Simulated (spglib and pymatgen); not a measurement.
Space group P4/nmm, origin choice 1 (No. 129); a = b = 4.062 Å, c = 7.845 Å, α = β = γ = 90.00°

```json
[
 {"atom": "Ce", "site": "2c", "symmetry": "4mm", "x": "0.0000", "y": "0.5000", "z": "0.3545"},
 {"atom": "Ti", "site": "2a", "symmetry": "-4m2", "x": "0.0000", "y": "0.0000", "z": "0.0000"},
 {"atom": "Ge", "site": "2c", "symmetry": "4mm", "x": "0.5000", "y": "0.0000", "z": "0.2309"}
]
```

All Ti atoms are moved by 0.15 Å along [110], the rest is kept.

### Question
Which space group has the crystal after this change?

### Answer
Orthorhombic, point group mm2 (order 4, from 16), Pearson symbol oS12. Sites in one of the equivalent settings:

Space group Aem2 (No. 39); a = 7.8451 Å, b = c = 5.7451 Å, α = β = γ = 90.00°

```json
[
 {"atom": "Ce", "site": "4c", "symmetry": ".m.", "x": "0.6455", "y": "0.2500", "z": "0.2500"},
 {"atom": "Ti", "site": "4a", "symmetry": "..2", "x": "0.0000", "y": "0.0000", "z": "0.0261"},
 {"atom": "Ge", "site": "4c", "symmetry": ".m.", "x": "0.2309", "y": "0.2500", "z": "0.2500"}
]
```

Coordinates from mp-19860 of the Materials Project (computed, not measured). (spglib and pymatgen; tolerance 0.01 Å.)
